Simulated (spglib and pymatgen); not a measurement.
**P₂Pt₅ structure problem**

The cell below is in an arbitrary setting: basis, origin, orientation and order of atoms are not standard.

```
P2Pt5
1.0
    6.68799     2.70612    -7.36265
    4.18696    -2.70612     7.36265
    5.43748    -2.70612     0.00000
P Pt
4 10
Cartesian
 12.64993  -2.17853   0.04116
 13.27519  -1.15919  -3.64017
  9.96781  -3.86531   4.11035
  5.15559  -2.17853   0.42902
  8.27750  -2.27054   3.91641
  9.92303  -3.15550   1.84427
  7.13959  -2.88451   1.36850
  6.63198  -3.15550   5.98856
  7.76485  -0.45322  -2.31283
 12.69472  -2.88835   2.30723
  8.90276  -1.06719   0.23509
  5.22846  -0.17839  -0.89832
 11.29119  -0.45322  -4.57964
 10.54828  -0.18223  -1.83705
```

Question: Determine the space group and list the independent atoms.

Answer: Monoclinic, point group 2/m, Pearson symbol mS28; the primitive cell holds 14 atoms. Sites, in one of the equivalent choices of origin:

Space group C2/c (No. 15); a = 10.8750 Å, b = 5.4123 Å, c = 7.4681 Å, α = 90.00°, β = 99.64°, γ = 90.00°

```tsv
atom	site	symmetry	x	y	z
P	8f	1	0.1585	0.4058	0.2763
Pt	8f	1	0.3811	0.2253	0.0314
Pt	8f	1	0.1444	0.2246	0.5961
Pt	4e	2	0.0000	0.1112	0.2500
```

Structure: Materials Project mp-13871, relaxed with DFT. Analysis: spglib and pymatgen, 0.01 Å.
